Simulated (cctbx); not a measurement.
# Reading a Patterson map

Space group P-1 (no. 2), a = 6.6270 Å, b = 6.6740 Å, c = 8.6520 Å, α = 82.36°, β = 87.44°, γ = 75.29°, content Cu4 S8 Na4.

The data are simulated with cctbx, not measured: Mo Kα, λ = 0.71073 Å, to d = 0.8 Å, 95 % of the full sphere, strongest reflection 70000 counts, noise from counting, a 2 % proportional error and a noise floor of 8 counts (s.d.); no absorption.

Patterson synthesis, origin scaled to 1000:

```text
Patterson group P -1
      u       v       w   height  length (A)
  0.000   0.000   0.000   1000.0     0.00
  0.500   0.000   0.000    954.0     3.31
  0.197   0.231   0.949    588.3     2.25
  0.303   0.769   0.051    587.8     2.22
  0.232   0.902   0.450    468.3     4.16
  0.269   0.098   0.550    466.5     4.25
  0.071   0.867   0.601    298.2     3.66
  0.429   0.132   0.399    294.8     4.87
  0.038   0.669   0.503    273.8     5.06
  0.462   0.331   0.497    272.1     6.32
  0.374   0.550   0.778    269.6     4.02
  0.125   0.450   0.222    266.2     4.04
  0.179   0.315   0.831    133.4     2.87
  0.323   0.684   0.169    132.9     2.88
```

Q: Assign the vectors.

A peak at u stands for all pairs with xi − xj = u, with weight Σ ZiZj against Σ Z² = 5896 at the origin. Peak heights follow these weights only roughly, since form factors, motion and series ripples differ, all vectors within 0.55 Å of a peak are counted as merged into it though the farther ones add only part of their weight, and F(000) is left out, which lowers the whole map:

| u | v | w | shortest length (Å) | height | 1000 ΣZiZj/ΣZ² | pairs in the cell |
| --- | --- | --- | --- | --- | --- | --- |
| 0.500 | 0.000 | 0.000 | 3.31 | 954 | 959 | 4 × Cu–Cu, 8 × S–S, 2 × Na–Na |
| 0.197 | 0.231 | 0.949 | 2.25 | 588 | 630 | 8 × Cu–S |
| 0.303 | 0.769 | 0.051 | 2.22 | 588 | 630 | 8 × Cu–S |
| 0.232 | 0.902 | 0.450 | 4.16 | 468 | 500 | 2 × Cu–Cu, 4 × S–S, 2 × Na–Na |
| 0.269 | 0.098 | 0.550 | 4.25 | 466 | 500 | 2 × Cu–Cu, 4 × S–S, 2 × Na–Na |
| 0.071 | 0.867 | 0.601 | 3.66 | 298 | 315 | 4 × Cu–S |
| 0.429 | 0.132 | 0.399 | 4.87 | 295 | 315 | 4 × Cu–S |
| 0.038 | 0.669 | 0.503 | 4.60 | 274 | 315 | 4 × Cu–S |
| 0.462 | 0.331 | 0.497 | 5.60 | 272 | 315 | 4 × Cu–S |
| 0.374 | 0.550 | 0.778 | 4.02 | 270 | 325 | 6 × Cu–Na |

The table stops at ten peaks or at a height of 45, below which ripples compete. In the model behind the data Cu, the heaviest element, has 2 independent sites: (0.3861, 0.0493, 0.2739) and (0.8874, 0.0468, 0.2756), up to an allowed shift of origin; the Cu–Cu vectors are differences of these positions and their symmetry mates. The whole model:

```csv
atom,mult.,x,y,z,Ueq (Å²)
Cu1,2,0.3861,0.0493,0.2739,0.0191
Cu2,2,0.8874,0.0468,0.2756,0.0154
S1,2,0.0718,0.2865,0.2203,0.0222
S2,2,0.3099,0.1815,0.6701,0.0201
S3,2,0.5774,0.2832,0.2231,0.0240
S4,2,0.8220,0.1798,0.6782,0.0117
Na1,2,0.2364,0.6018,0.0605,0.0245
Na2,1,1/2,1/2,1/2,0.0230
Na3,1,0,1/2,1/2,0.0210
```

This is a model crystal, built by substitution and not relaxed, with assumed displacement parameters.

Run time: 0.27 s on 1 thread of Arm Neoverse V2, shared host (cctbx, Patterson map, NaCuS2).

[Logs are printed without paths, hosts, clocks, repeated set-up lines and the standing remarks that a program may print on its own settings, such as how far it seeks lower states.]
